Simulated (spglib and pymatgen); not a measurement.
Space group P4/mmm (No. 123); a = 3.8166 Å, b = 3.8166 Å, c = 10.8509 Å, α = 90.00°, β = 90.00°, γ = 90.00°

| atom | site | symmetry | x | y | z |
|---|---|---|---|---|---|
| La | 1d | 4/mmm | 0.5000 | 0.5000 | 0.5000 |
| Pr | 1a | 4/mmm | 0.0000 | 0.0000 | 0.0000 |
| Co | 4i | 2mm. | 0.0000 | 0.5000 | 0.2474 |
| P | 2h | 4mm | 0.5000 | 0.5000 | 0.1420 |
| P | 2g | 4mm | 0.0000 | 0.0000 | 0.3523 |

Problem. Decompose the zone-centre vibrations into irreducible representations and say which are IR or Raman active.

Solution. Point group 4/mmm, 10 atoms in the primitive cell, 30 modes. Γ = 3A1g + B1g + 4Eg + 5A2u + B2u + 6Eu. Acoustic: A2u + Eu. IR active: 4A2u + 5Eu. Raman active: 3A1g + B1g + 4Eg. Silent: B2u. (Labels as in phonopy's character tables, standard setting.)…

Coordinates from mp-1222832 of the Materials Project (computed, not measured). (spglib and pymatgen; tolerance 0.01 Å.)
